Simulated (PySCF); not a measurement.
Gas-phase reaction: 4 CH₂Cl + 3 C₂H₆ → 4 CH₃Cl + 2 C₃H₇ (i-propyl)

Energies from PySCF (xtb for GFN2), thermal terms from the rigid-rotor harmonic-oscillator model, ideal gas at 1 bar. † marks an energy on the PBE0/def2-TZVP geometry and frequencies; other levels use their own. 6-31G* has spherical d functions here. Open shells (unrestricted): CH₂Cl (multiplicity 2), C₃H₇ (i-propyl) (multiplicity 2); the rest are closed-shell singlets. GFN2 has no spin-polarisation term. B3LYP is the form with VWN-RPA correlation. CH₂Cl: computed as isolated molecules; such fragments, hydroxides, amides, oligomers or adducts are transient or little studied in the gas. The harmonic model lacks anharmonicity and excited electronic states, which grow with temperature; levels with a mode under 35 cm⁻¹ are left out. Internal rotation in C₂H₆, C₃H₇ (i-propyl) is treated as a harmonic vibration of one conformer, which makes the entropy rough. Warning, point group unlike the PBE0 one: CH₂Cl (B3LYP/6-31G*, HF/6-31G*).

ΔH° and ΔS° at 298 K: B3LYP/6-31G* -358 kJ, -183 J/K; B3LYP/def2-TZVP† -329 kJ, -144 J/K; BLYP/def2-TZVP† -316 kJ, -144 J/K; GFN2-xTB -429 kJ, -148 J/K; HF/6-31G* -271 kJ, -158 J/K.

### Question
With the heat capacities included, give log10 K (1 bar) at 800, 1200, 1400, 1600, 2500 K from B3LYP/6-31G*, B3LYP/def2-TZVP†, BLYP/def2-TZVP†, GFN2-xTB, HF/6-31G*.

### Answer
| T (K) | B3LYP/6-31G* | B3LYP/def2-TZVP† | BLYP/def2-TZVP† | GFN2-xTB | HF/6-31G* |
|---|---|---|---|---|---|
| 800 | 13.5 | 13.7 | 12.8 | 20.1 | 9.2 |
| 1200 | 5.7 | 6.5 | 5.9 | 10.7 | 3.2 |
| 1400 | 3.4 | 4.4 | 3.9 | 8.1 | 1.5 |
| 1600 | 1.8 | 2.9 | 2.5 | 6.1 | 0.2 |
| 2500 | -2.3 | -0.8 | -1.1 | 1.2 | -2.8 |
